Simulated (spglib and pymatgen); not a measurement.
Simulated powder pattern, Cu Kα, λ = 1.54184 Å (kinematic, ideal powder, no thermal factors, no anomalous dispersion; the 14 strongest lines at most, above 1 %, up to 2θ = 90°):

```json
[
 {"2θ (°)": "7.22", "I/Imax (%)": "100"},
 {"2θ (°)": "27.91", "I/Imax (%)": "69"},
 {"2θ (°)": "32.43", "I/Imax (%)": "25"},
 {"2θ (°)": "33.83", "I/Imax (%)": "27"},
 {"2θ (°)": "34.63", "I/Imax (%)": "15"},
 {"2θ (°)": "36.69", "I/Imax (%)": "10"},
 {"2θ (°)": "44.17", "I/Imax (%)": "8.5"},
 {"2θ (°)": "45.26", "I/Imax (%)": "17"},
 {"2θ (°)": "48.59", "I/Imax (%)": "18"},
 {"2θ (°)": "50.76", "I/Imax (%)": "14"},
 {"2θ (°)": "56.97", "I/Imax (%)": "18"},
 {"2θ (°)": "58.19", "I/Imax (%)": "6.7"},
 {"2θ (°)": "59.64", "I/Imax (%)": "9.2"},
 {"2θ (°)": "62.40", "I/Imax (%)": "8.1"}
]
```

Problem. To which candidate does the pattern belong?
(A) NaNdTiO4, P4/nmm, origin choice 1 (No. 129), a = b = 3.7592 Å, c = 13.0986 Å, α = β = γ = 90.00°
(B) LiNdTiO4, P4/nmm, origin choice 1 (No. 129), a = b = 3.7474 Å, c = 12.2478 Å, α = β = γ = 90.00°
(C) Li2Ti2Sb2O, I4/mmm (No. 139), a = b = 4.0887 Å, c = 14.8586 Å, α = β = γ = 90.00°
(D) LiNd2HO3, Immm (No. 71), a = 3.5047 Å, b = 3.7164 Å, c = 12.7063 Å, α = β = γ = 90.00°

Solution. B, LiNdTiO4, P4/nmm, origin choice 1 (No. 129), a = b = 3.7474 Å, c = 12.2478 Å, α = β = γ = 90.00°

Other candidates: Li2Ti2Sb2O, DFT-relaxed, Materials Project mp-1177857; NaNdTiO4, DFT-relaxed, Materials Project mp-20980; LiNd2HO3, DFT-relaxed, Materials Project mp-24150.

Coordinates from mp-10520 of the Materials Project (computed, not measured). By spglib and pymatgen, symprec 0.01 Å.
